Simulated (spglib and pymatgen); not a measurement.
# Ho5SbPd2 in I4/mcm

```cif
data_Ho20Pd8Sb4
_chemical_formula_sum 'Ho20 Sb4 Pd8'
_space_group_name_H-M_alt 'I4/mcm'
_space_group_IT_number 140
_space_group_name_Hall '-I 4 2c'
_cell_length_a 7.68374
_cell_length_b 7.68374
_cell_length_c 13.55209
_cell_angle_alpha 90.000
_cell_angle_beta 90.000
_cell_angle_gamma 90.000
loop_
_atom_site_label
_atom_site_type_symbol
_atom_site_symmetry_multiplicity
_atom_site_Wyckoff_symbol
_atom_site_fract_x
_atom_site_fract_y
_atom_site_fract_z
_atom_site_occupancy
Ho1 Ho 4 c 0.00000 0.00000 0.00000 1
Ho2 Ho 16 l 0.34442 0.15558 0.14231 1
Sb1 Sb 4 a 0.00000 0.00000 0.25000 1
Pd1 Pd 8 h 0.13670 0.36330 0.00000 1
```

### Question
Do the factor-group analysis of the Γ-point phonons.

### Answer
Point group 4/mmm, 16 atoms in the primitive cell, 48 modes. Γ = 3A1g + 3A2g + 2B1g + 3B2g + 5Eg + 2A1u + 5A2u + 3B1u + B2u + 8Eu. Acoustic: A2u + Eu. IR active: 4A2u + 7Eu. Raman active: 3A1g + 2B1g + 3B2g + 5Eg. Silent: 3A2g + 2A1u + 3B1u + B2u. (Labels as in phonopy's character tables, standard setting.)

### Question
Which tensor components does the point group allow?

### Answer
| Quantity | Result |
|---|---|
| Point group | 4/mmm |
| Centre of inversion | yes |
| Chiral (Sohncke) group | no |
| Spontaneous polarisation | forbidden |
| Dielectric tensor | 2 independent; non-zero ε11, ε22, ε33 |
| Piezoelectric tensor | all zero |
| Elastic tensor | 6 independent; non-zero C11, C12, C13, C22, C23, C33, C44, C55, C66 |

(Cartesian frame: a along x, b in the xy plane; Voigt indices.)

Structure: Materials Project mp-1212203, relaxed with DFT. By spglib and pymatgen, symprec 0.01 Å.
